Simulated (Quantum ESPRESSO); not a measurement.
**Quadrupole interaction in Cs2RbYBr6**

```
Cs2RbYBr6
1.0
    0.00000     6.08613     6.08613
    6.08613     0.00000     6.08613
    6.08613     6.08613     0.00000
Cs Rb Y Br
2 1 1 6
Direct
  0.75000   0.75000   0.75000
  0.25000   0.25000   0.25000
  0.50000   0.50000   0.50000
  0.00000   0.00000   0.00000
  0.76994   0.23006   0.23006
  0.23006   0.76994   0.76994
  0.23006   0.76994   0.23006
  0.76994   0.23006   0.76994
  0.23006   0.23006   0.76994
  0.76994   0.76994   0.23006
```
The cell comes from the Materials Project (a computed structure). It is Cs2RbYBr6 in Fm-3m; whether this form has been observed was not checked. Stability against distortions was not tested. The run has no spin polarisation.

Convention: |Vzz| is the largest principal value, η_Q = (Vxx − Vyy)/Vzz, |C_Q| = |eQVzz/h|. Cores are frozen. Against all-electron runs on small test molecules, this scheme's |Vzz| missed by −5 % on Br. Static lattice: thermal averaging is not included.

Quadrupole moments taken as inputs (sizes, barn, from the tables of PySCF and pymatgen): ¹³³Cs 0.00343, ⁸⁵Rb 0.276, ⁷⁹Br 0.313.

What do the calculations give at each independent site (field gradients by a PBE PAW density (pw.x of a modified build of Quantum ESPRESSO, JTH datasets) with the all-electron reconstruction of Petrilli and co-workers, 20 Ha, k-mesh 3×3×3 through Γ)?


```
site                          site symmetry  Vzz (10²¹ V/m²)   η_Q  ∣C_Q∣ (MHz)
----------------------------  -------------  ---------------  ----  -----------
Cs (atoms 1, 2)                        -43m                0     –    0 (¹³³Cs)
Rb (atom 3)                            m-3m                0     –     0 (⁸⁵Rb)
Y (atom 4)                             m-3m                0     –            –
Br (atoms 5, 6, 7, 8, 9, 10)            4mm             7.76  0.00  58.7 (⁷⁹Br)
```
